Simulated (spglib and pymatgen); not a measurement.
Space group P-1 (No. 2); a = 4.293 Å, b = 6.505 Å, c = 6.900 Å, α = 91.83°, β = 93.79°, γ = 96.64°

| atom | site | symmetry | x | y | z |
|---|---|---|---|---|---|
| Lu | 2i | 1 | 0.4604 | 0.3684 | 0.2446 |
| Se | 2i | 1 | 0.3198 | 0.1415 | 0.7277 |
| O | 2i | 1 | 0.6007 | 0.6750 | 0.0794 |
| O | 2i | 1 | 0.4038 | 0.0221 | 0.2344 |
| O | 2i | 1 | 0.4878 | 0.3209 | 0.5690 |
| F | 2i | 1 | 0.0404 | 0.6495 | 0.7450 |

List all atoms of the conventional cell.

12 atoms, in fractional coordinates:

```
atom       x       y       z
----  ------  ------  ------
Lu    0.4604  0.3684  0.2446
Lu    0.5396  0.6316  0.7554
Se    0.3198  0.1415  0.7277
Se    0.6802  0.8585  0.2723
O     0.3993  0.3250  0.9206
O     0.6007  0.6750  0.0794
O     0.4038  0.0221  0.2344
O     0.5962  0.9779  0.7656
O     0.4878  0.3209  0.5690
O     0.5122  0.6791  0.4310
F     0.0404  0.6495  0.7450
F     0.9596  0.3505  0.2550
```

Coordinates from mp-561326 of the Materials Project (computed, not measured). Analysis: spglib and pymatgen, 0.01 Å.
